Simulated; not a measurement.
**Pairs of forms**

Each row is the first form less the second, per atom. Values in meV/atom.

Computed with an electronic-structure code (plane waves, PAW), its PAW set soft_1, cutoff 420 eV, 500 eV for r2SCAN. The structures are at rest with PBE; other levels are single points on them. Neutral cells; Fermi-Dirac smearing of at most 0.05 eV in the solids, energies taken to zero width. The lattices are those relaxed with PBE, so at other levels the solids can be strained, which adds to the spread. A dispersion term (D3(BJ), or D4 for r2SCAN) was computed beside these levels and is taken off wherever the name lacks it. Space groups of crystals are read within 0.01 Å. Nuclei at rest; no vibrational terms. No structure search was made; lower ones may exist. Spin-orbit coupling is left out. No Hubbard U is applied. No search over spin orders was made beyond those shown. For some rows: no phonons were computed, so the higher form may be unstable once its symmetry is let go. For some rows: where moments are parallel, another order may lie lower. For some rows: the spin orders are those of the cells' starts and needn't be alike or lowest, so part of the difference is magnetic. † marks rows with a model cell or a structure that isn't matched here to a measured phase.

| system | PBE | r2SCAN | PBEsol | RPBE | LDA |
|---|---|---|---|---|---|
| TaN (P-62m) less TaN (P6/mmm) † | -446 | -477 | [?] | -440 | -465 |
| TaN (rock salt) less TaN (P-62m) | 335 | 396 | 301 | 350 | 286 |
| GaP (P6₃/mmc) less GaP (wurtzite) † | 355 | 403 | 353 | 352 | 363 |
| FeO (rock salt) less FeO (R-3m); parallel moments; antiparallel moments | 22 | -23 | 38 | 8 | 59 |

Task: What belongs in the gaps?

Result: 
- TaN (P-62m) less TaN (P6/mmm) †, PBEsol: -453

The program is a code for electronic structure.
